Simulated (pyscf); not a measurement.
Thermochemistry of product channels of F–Ga (SMILES [F][Ga]) [singlet] + CH₃• (SMILES [CH3]) on the doublet surface, in kcal/mol, from CCSD(T)/def2-TZVPP + ΔMP2(QZVPP) energies (ideal gas, 1 atm, RRHO with modes under 100 cm⁻¹ raised to 100, one conformer, R ln 2 for rigid chiral ones). PySCF, gas phase, ωB97X-D3(BJ)/def2-SVP geometries. MP2 and CC: frozen core, UHF for open shells. ΔMP2 is the change of the MP2 total energy from the triple- to the quadruple-zeta basis.

```
products                                                ΔE  ΔH(298 K)  ΔG(900 K)  ΔG(1200 K)
-----------------------------------------------------  ---  ---------  ---------  ----------
H₃C–Ga (SMILES [CH3][Ga]) [singlet] + F• (SMILES [F])  [?]      +75.7      +80.0       +81.2
[H₃C–Ga–F]• (SMILES [CH3][Ga][F])                      [?]      -18.5       +6.8       +14.9
•H₂C–GaH–F (SMILES [CH2][GaH][F])                      [?]       +0.5      +25.8       +33.6
```

Task: Complete the blanks.

Result: 
- H₃C–Ga (SMILES [CH3][Ga]) [singlet] + F• (SMILES [F]), ΔE: +74.5
- [H₃C–Ga–F]• (SMILES [CH3][Ga][F]), ΔE: -21.1
- •H₂C–GaH–F (SMILES [CH2][GaH][F]), ΔE: +1.0

The channel to [H₃C–Ga–F]• turns unfavourable between 298 and 1200 K (ΔG from -10.1 kcal/mol to +14.9 kcal/mol).

These are energies of the channels, which say nothing of barriers. The CCSD(T) − MP2 part came from the unnamed code, without density fitting, on the same reference. The frozen core leaves the outer d or s,p core shells of the metals and heavy elements correlated in the MP2 and CC values, and def2-TZVPP describes them poorly, which can shift differences by a few kcal/mol. Left out: orbital degeneracy and the spin-orbit lowering of F. Elements up to Kr have no core potential and no relativistic terms here.
